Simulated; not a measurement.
Related cells compared by their volume per atom.

Cell A: CoO (R-3m), 4 atoms in the cell; metallic (partly filled levels) with PBE; spin state with PBE: moments up on 1 and down on 1 atoms, net moment 0.0 μB a cell, k-point mesh 14×14×14 on the run's own vectors.
```
CELL_PARAMETERS angstrom
     -1.41369     2.44858     0.00000
     -2.82738     0.00000     0.00000
     -1.41369     0.81619     5.33766
ATOMIC_POSITIONS crystal
  Co 0.00000 0.00000 0.00000
  O  0.75000 0.75000 0.75000
  Co 0.50000 0.50000 0.50000
  O  0.25000 0.25000 0.25000
```
Directions of the spins with PBE, in the order of the atoms (0 for none): + 0 - 0.

Cell B: CoO (I-4m2), 4 atoms in the cell; this is a structure built by hand that this text hasn't matched to a measured one; metallic (partly filled levels) with PBE; spin state with PBE: moments up on 1 and down on 1 atoms, net moment 0.0 μB a cell, k-point mesh 10×10×8 on the run's own vectors.
```yaml
crystal:
  lattice:
    - [3.20605, 0.00000, 0.00000]
    - [0.00000, 3.20605, 0.00000]
    - [0.00000, 0.00000, 4.40727]
  atoms:
    - { symbol: Co, position: [0.00000, 0.00000, 0.00000] }
    - { symbol: O, position: [0.50000, 0.00000, 0.25000] }
    - { symbol: Co, position: [0.50000, 0.50000, 0.50000] }
    - { symbol: O, position: [0.00000, 0.50000, 0.75000] }
```
Directions of the spins with PBE, in the order of the atoms (0 for none): + 0 - 0.

Plane-wave PAW calculations with the program, its PAW set soft_1. Each column's cells are at rest at that level. No structure search was made; lower ones may exist. No Hubbard U is applied. The meshes named are those of the closing points.

Values (Å³):

| cell | PBE |
|---|---|
| A | 9.24 |
| B | 11.33 |

With PBE the value of B exceeds that of A by 2.09 Å³.
